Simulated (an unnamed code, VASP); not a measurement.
# TaAl2TeSe3 (1T-TaSeTe under Al2Se2, AA') in two plane-wave programs, part 2 of 2

Aim: how closely do two programs agree when they are given the same cell, functional and k mesh? The structure shown is the end of the unnamed-code relaxation below.

VASP 6.6.1 and the unnamed code.

So far: The starting structure; the unnamed code: relaxation, PBE with D4.

### 3. VASP: single point, PBE with D4

Level of this step: PBE with D4, zero-moment start; plane waves and PAW (Te, Ta_pv, Se, Al) (VASP).

The same cell, functional, mesh and smearing now go to VASP, with its own data sets.

Lines of VASP's logs that name or quote its potential files are left out.

File INCAR:

```
SYSTEM = TaAl2TeSe3
PREC = Accurate
ENCUT = 400
EDIFF = 1E-06
NELM = 200
ISMEAR = -1
SIGMA = 0.05
LREAL = .FALSE.
ALGO = Normal
GGA = PE
IVDW = 13
NBANDS = 31
ISPIN = 2
MAGMOM = 0 -0 0 -0 0 0 -0
LASPH = .TRUE.
LMAXMIX = 4
LORBIT = 11
LWAVE = .FALSE.
LCHARG = .FALSE.
ISIF = 2
LDIPOL = .TRUE.
IDIPOL = 3
DIPOL = 0.5 0.5 0.506
LVHAR = .TRUE.
GGA_COMPAT = .FALSE.
NELMDL = -8
KPAR = 2
```

File POSCAR:

```
TaAl2TeSe3
1.0
    3.6507287525      0.0000000000      0.0000000000
   -1.8253643762      3.1616238420      0.0000000000
    0.0000000000      0.0000000000     53.4010131137
Te Ta Se Al
1 1 3 2
Direct
    0.6666666667      0.3333333333      0.3945951302
    0.0000000000      0.0000000000      0.4294107371
    0.3333333333      0.6666666667      0.4583554325
    0.0000000000      0.0000000000      0.5171141265
    0.0000000000      0.0000000000      0.6104824575
    0.3333333333      0.6666666667      0.5397808262
    0.3333333333      0.6666666667      0.5877914015
```

File KPOINTS:

```
Automatic mesh
0
Gamma
12 12 1
0 0 0
```

The projector-augmented-wave data sets are Te, Ta_pv, Se and Al (PBE family, release 64).

Launch:

```sh
> mpirun -np 2 vasp_std
```

Numbers of over 12 decimals in the logs are rounded to 6 here.

The program printed:

```text
[banner, memory and clock lines left out]
running    2 mpi-ranks, on    1 nodes
 distrk:  each k-point on    1 cores,    2 groups
 distr:  one band on    1 cores,    1 groups

 POSCAR found type information on POSCAR TeTaSeAl
 POSCAR found :  4 types and       7 ions
 LDA part: xc-table for (Slater+PW92), standard interpolation
|                                                                             |
|           W    W    AA    RRRRR   N    N  II  N    N   GGGG   !!!           |
|           W    W   A  A   R    R  NN   N  II  NN   N  G    G  !!!           |
|           W    W  A    A  R    R  N N  N  II  N N  N  G       !!!           |
|           W WW W  AAAAAA  RRRRR   N  N N  II  N  N N  G  GGG   !            |
|           WW  WW  A    A  R   R   N   NN  II  N   NN  G    G                |
|           W    W  A    A  R    R  N    N  II  N    N   GGGG   !!!           |
|                                                                             |
|     One of the lattice vectors is very long (>50 A), but AMIN is rather     |
|     large. This can spoil convergence since charge sloshing might occur     |
|     along the long lattice vector. If problems with convergence are         |
|     observed, try to decrease AMIN to a smaller value (e.g. 0.01).          |
|     Note: This warning only applies if the self-consistency cycle is        |
|     used.                                                                   |
|                                                                             |

 POSCAR, INCAR and KPOINTS ok, starting setup
 FFT: planning ... GRIDC
 FFT: planning ... GRID_SOFT
 FFT: planning ... GRID
 WAVECAR not read
 entering main loop
       N       E                     dE             d eps       ncg     rms          rms(c)
DAV:   1     0.222251983817E+03    0.22225E+03   -0.13339E+04  2836   0.756E+02
DAV:   2    -0.889083802989E+01   -0.23114E+03   -0.22366E+03  3400   0.164E+02
DAV:   3    -0.377212215711E+02   -0.28830E+02   -0.28434E+02  3059   0.571E+01
DAV:   4    -0.386646383776E+02   -0.94342E+00   -0.93898E+00  3275   0.121E+01
DAV:   5    -0.386868208709E+02   -0.22182E-01   -0.22158E-01  3471   0.174E+00
DAV:   6    -0.386873151423E+02   -0.49427E-03   -0.49393E-03  3334   0.254E-01
DAV:   7    -0.386873344544E+02   -0.19312E-04   -0.19310E-04  3615   0.463E-02
DAV:   8    -0.386873348815E+02   -0.42710E-06   -0.42715E-06  2931   0.603E-03    0.153E+01
DAV:   9    -0.375651582611E+02    0.11222E+01   -0.53482E+00  2902   0.106E+01    0.814E+00
DAV:  10    -0.374295732789E+02    0.13558E+00   -0.28731E+00  2999   0.734E+00    0.299E+00
DAV:  11    -0.373220159799E+02    0.10756E+00   -0.52621E-01  2852   0.307E+00    0.106E+00
DAV:  12    -0.373160870562E+02    0.59289E-02   -0.49290E-02  3018   0.114E+00    0.459E-01
DAV:  13    -0.373152339745E+02    0.85308E-03   -0.17690E-02  2847   0.632E-01    0.311E-01
DAV:  14    -0.373152074100E+02    0.26565E-04   -0.33401E-03  3112   0.282E-01    0.167E-01
[...]
DAV:  23    -0.373154976244E+02   -0.36905E-04   -0.13009E-06  2436   0.279E-03    0.138E-03
DAV:  24    -0.373155144419E+02   -0.16818E-04   -0.13036E-07  2254   0.117E-03    0.873E-04
DAV:  25    -0.373155342044E+02   -0.19762E-04   -0.21914E-07  2162   0.116E-03    0.612E-04
DAV:  26    -0.373155414578E+02   -0.72535E-05   -0.53927E-08  2160   0.587E-04    0.508E-04
DAV:  27    -0.373155474926E+02   -0.60348E-05   -0.94705E-08  2173   0.636E-04    0.404E-04
DAV:  28    -0.373155500542E+02   -0.25616E-05   -0.27658E-08  2086   0.371E-04    0.141E-04
DAV:  29    -0.373155516444E+02   -0.15901E-05   -0.19255E-08  1935   0.300E-04    0.101E-04
DAV:  30    -0.373155522377E+02   -0.59332E-06   -0.46872E-09  1941   0.147E-04
   1 F= -.39450899E+02 E0= -.39442560E+02  d E =-.166775E-01  mag=     0.0000
```

Parts of OUTCAR (step 3):

```text
ion  position               nearest neighbor table
   1  0.667  0.333  0.395-   2 2.81   2 2.81   2 2.81
   2  0.000  0.000  0.429-   3 2.61   3 2.61   3 2.61   1 2.81   1 2.81   1 2.81
   3  0.333  0.667  0.458-   2 2.61   2 2.61   2 2.61
   4  0.000  0.000  0.517-   6 2.43   6 2.43   6 2.43
   5  0.000  0.000  0.610-   7 2.43   7 2.43   7 2.43
   6  0.333  0.667  0.540-   4 2.43   4 2.43   4 2.43   7 2.56
   7  0.333  0.667  0.588-   5 2.43   5 2.43   5 2.43   6 2.56

  LATTYP: Found a hexagonal cell.
 ALAT       =     3.6507287525
 C/A-ratio  =    14.6274940523

 Subroutine GETGRP returns: Found  6 space group operations
 (whereof  6 operations were pure point group operations)

The static configuration has the point symmetry C_3v.

 Found     19 irreducible k-points:

   k-points           NKPTS =     19   k-points in BZ     NKDIM =     19   number of bands    NBANDS=     31

   dimension x,y,z NGX =    24 NGY =   24 NGZ =  350
   dimension x,y,z NGXF=    48 NGYF=   48 NGZF=  700

   ENCUT  =  400.0 eV  29.40 Ry    5.42 a.u.   5.95  5.95 87.08*2*pi/ulx,y,z

   NELECT =      41.0000    total number of electrons

 k-points in reciprocal lattice and weights: Automatic mesh
   0.00000000  0.00000000  0.00000000       0.007
   0.08333333  0.00000000  0.00000000       0.042
   0.16666667  0.00000000  0.00000000       0.042
   0.25000000  0.00000000  0.00000000       0.042
   0.33333333 -0.00000000  0.00000000       0.042
   0.41666667  0.00000000  0.00000000       0.042
   0.50000000  0.00000000  0.00000000       0.021
   0.08333333  0.08333333  0.00000000       0.042
   0.16666667  0.08333333  0.00000000       0.083
[...]
0.33333333  0.25000000  0.00000000       0.083
   0.33333333  0.33333333  0.00000000       0.014

 dipolmoment           0.000000      0.000000      0.021201 electrons x Angstroem

 average (electrostatic) potential at core
       1 -96.4025       2 -45.6547       3 -60.4861       4 -60.4754       5 -60.4456
       6 -82.7762       7 -82.7727

 E-fermi :  -1.8275

 spin component 1
 k-point     1 :       0.0000    0.0000    0.0000
  band No.  band energies     occupation
    ...
     14      -3.5541      1.00000
     15      -3.5541      1.00000
     16      -3.4839      1.00000
     17      -3.4839      1.00000
     18      -3.2471      1.00000
     19      -1.8120      0.42304
     20      -1.8120      0.42304
     21      -1.5465      0.00361
     22      -1.5465      0.00361
     23      -1.5146      0.00191
    ...

 k-point     2 :       0.0833    0.0000    0.0000
  band No.  band energies     occupation
    ...
     16      -3.6680      1.00000
     17      -3.5920      1.00000
     18      -3.1822      1.00000
     19      -2.6768      1.00000
     20      -2.2955      0.99991
     21      -1.7161      0.09720
     22      -1.0694      0.00000
     23      -0.9721      0.00000
     24       0.8249      0.00000
     25       1.4245      0.00000
    ...

 k-point     3 :       0.1667    0.0000    0.0000
  band No.  band energies     occupation
    ...
     17      -3.8596      1.00000
     18      -3.6358      1.00000
     19      -3.1276      1.00000
     20      -2.7801      1.00000
     21      -1.9409      0.90626
     22      -0.6822      0.00000
     23      -0.6224      0.00000
     24       0.8298      0.00000
     25       0.9594      0.00000
     26       1.4253      0.00000
    ...

 k-point     4 :       0.2500    0.0000    0.0000
  band No.  band energies     occupation
    ...
     17      -4.1761      1.00000
     18      -3.7021      1.00000
     19      -3.1991      1.00000
     20      -3.0701      1.00000
     21      -2.3025      0.99993
     22      -0.5339      0.00000
     23      -0.3871      0.00000
     24       0.0264      0.00000
     25       0.9498      0.00000
     26       1.3222      0.00000
    ...

 k-point     5 :       0.3333   -0.0000    0.0000
  band No.  band energies     occupation
    ...
     17      -4.4517      1.00000
     18      -4.0787      1.00000
     19      -3.4249      1.00000
     20      -3.1600      1.00000
     21      -2.5897      1.00000
     22      -0.6832      0.00000
     23      -0.2721      0.00000
     24      -0.1999      0.00000
     25       0.6731      0.00000
     26       1.4426      0.00000
    ...

 k-point     6 :       0.4167    0.0000    0.0000
  band No.  band energies     occupation
    ...
     17      -4.6342      1.00000
     18      -4.3818      1.00000
     19      -3.8524      1.00000
     20      -3.1551      1.00000
     21      -2.7331      1.00000
     22      -0.9790      0.00000
     23      -0.1731      0.00000
     24       0.0904      0.00000
     25       0.3603      0.00000
     26       0.9449      0.00000
    ...

  DFT-D4 for vdW energy calculation

  Edisp (eV):   -2.13535

  Total       0.03434     0.03434     0.02484     0.00000     0.00000    -0.00000
  in kB       0.08925     0.08925     0.06456     0.00000     0.00000    -0.00000
  external pressure =        0.08 kB  Pullay stress =        0.00 kB

  energy-cutoff  :      400.00
  volume of cell :      616.37
      direct lattice vectors                 reciprocal lattice vectors
     3.650728753  0.000000000  0.000000000     0.273917913  0.158146581  0.000000000
    -1.825364376  3.161623842  0.000000000     0.000000000  0.316293161  0.000000000
     0.000000000  0.000000000 53.401013114     0.000000000  0.000000000  0.018726236

 POSITION                                       TOTAL-FORCE (eV/Angst)
 -----------------------------------------------------------------------------------
      1.82536      1.05387     21.07178         0.000000      0.000000     -0.018381
      0.00000      0.00000     22.93097         0.000000     -0.000000     -0.003238
     -0.00000      2.10775     24.47664        -0.000000     -0.000000      0.017206
      0.00000      0.00000     27.61442         0.000000     -0.000000     -0.002376
      0.00000      0.00000     32.60038        -0.000000      0.000000      0.004938
     -0.00000      2.10775     28.82484         0.000000      0.000000      0.004069
     -0.00000      2.10775     31.38866         0.000000     -0.000000     -0.002218
 -----------------------------------------------------------------------------------
    total drift:                               -0.000000      0.000000     -0.000074

  FREE ENERGIE OF THE ION-ELECTRON SYSTEM (eV)
  ---------------------------------------------------
  free  energy   TOTEN  =       -39.4508987288 eV

  energy  without entropy=      -39.4342212322  energy(sigma->0) =      -39.44255998

 vacuum level on the upper side and lower side of the slab         2.760         2.427

 total charge
# of ion       s       p       d       tot
------------------------------------------
    1        1.382   2.002   0.053   3.437
    2        0.290   6.150   2.266   8.706
    3        1.468   2.358   0.052   3.877
    4        1.462   2.433   0.034   3.929
    5        1.460   2.437   0.032   3.929
    6        0.414   0.363   0.000   0.777
    7        0.414   0.363   0.000   0.777
--------------------------------------------------
tot          6.890  16.105   2.436  25.431

 magnetization (x)
# of ion       s       p       d       tot
------------------------------------------
    1       -0.000  -0.000   0.000  -0.000
    2        0.000   0.000   0.000   0.000
    3       -0.000  -0.000   0.000  -0.000
    4       -0.000  -0.000  -0.000  -0.000
    5       -0.000  -0.000  -0.000  -0.000
    6       -0.000  -0.000   0.000  -0.000
    7       -0.000  -0.000   0.000  -0.000
--------------------------------------------------
tot         -0.000  -0.000   0.000   0.000

[... 1 further part left out ...]
```

This run allows spin, but its moments start at zero, where symmetry between the spins tends to hold them. Its electron count is odd, so without a moment it is a metal by construction.

### 4. Differences

Known differences besides the potentials themselves: the unnamed code cuts the interaction across the vacuum, VASP repeats the sheet with a dipole correction (LDIPOL); the data sets hold 83 valence electrons in the unnamed code (on its default PAW (the set named soft_2) files) and 41 in VASP; the cutoff is 420 eV in the unnamed code and 400 eV in VASP. Total energies have different zeros and are not compared.

The largest component of a force difference here is 18 meV/Å. Where the cell holds vacuum, a pressure given here is an average over it and none of the material.

### 5. Outcome

```json
{
 "r.m.s. force difference (single point, PBE with D4)": "5.8 meV/Å"
}
```

**Reading.** The r.m.s. force difference is 5.8 meV/Å (single point, PBE with D4), within the 12 meV/Å picked in this series as the mark of a large difference. The data sets hold unlike numbers of valence electrons (83 in the unnamed code and 41 in VASP), so part of the differences may come from the potentials. How closely two codes agree says nothing of how well the functional describes the real material.

[Lines on the potential files, build, host, timing and source positions are cut from VASP's logs without a mark.]

[Logs are printed without paths, hosts, clocks, repeated set-up lines and the standing remarks that a program may print on its own settings, such as how far it seeks lower states.]

[Hosts, paths, dates, database ids (printed as entryN), source tags and the programs' standing remarks are cut or masked in the printed files.]

[VASP runs that did not converge can be left out without a line of their own.]
